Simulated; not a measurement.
System: C$_{2}$H$_{2}$, net charge 0, singlet state. 
Coordinates optimised at B3LYP-D3(BJ)/def2-TZVP:
```xyz
4

C      0.0080     0.0026    -0.4744
C     -0.0137    -0.0045     0.8162
H      0.9085     0.2952    -1.0090
H     -0.8741    -0.2838    -1.0421
```
Charge 0, spin multiplicity 1.

Property: atomisation energy (electronic, to ground-state atoms), in eV. Cores are frozen in the correlated levels unless marked. UHF or UKS for open shells. No spin-orbit coupling. Non-relativistic. The coupled-cluster limit lacks core correlation, which all-electron functionals hold. Basis-set limits of correlation are two-point, X^-3; Hartree-Fock from the larger set. [CCSD(T)-MP2]/basis is that difference in the basis named.

```tsv
level	program	atomisation energy (eV)	minus last row
HF/def2-SVPD	unnamed code	11.33	-4.20
SVWN5/def2-TZVPD	unnamed code	17.81	2.28
PBE/def2-TZVPD	unnamed code	16.01	0.48
BLYP-D4/def2-TZVPD	unnamed code + dftd4	15.73	0.20
r2SCAN0/def2-TZVPD	unnamed code	15.17	-0.36
MP2/CBS(def2-TZVPP,def2-QZVPP)	unnamed code	15.64	0.11
RI-MP2/aug-cc-pVTZ	unnamed code	15.30	-0.23
SCS-MP2/STO-3G	unnamed code	14.81	-0.72
SCS-MP2/cc-pVDZ	unnamed code	14.29	-1.24
CCSD/def2-SVPD	unnamed code	14.63	-0.90
CCSD/cc-pVTZ	unnamed code	14.85	-0.68
CCSD(T)/def2-QZVPPD	unnamed code	15.37	-0.16
RI-MP2/CBS(cc-pVTZ,cc-pVQZ)+[CCSD(T)-MP2]/cc-pVDZ	unnamed code	15.55	0.02
RI-MP2/CBS(def2-TZVPP,def2-QZVPP)+[CCSD(T)-MP2]/def2-SVP	unnamed code	15.63	0.10
CCSD(T)/CBS(aug-cc-pVTZ,aug-cc-pVQZ)	unnamed code	15.53	0.00
```

The Hartree-Fock reference is unstable (checked in the largest basis), which strains HF and MP2.
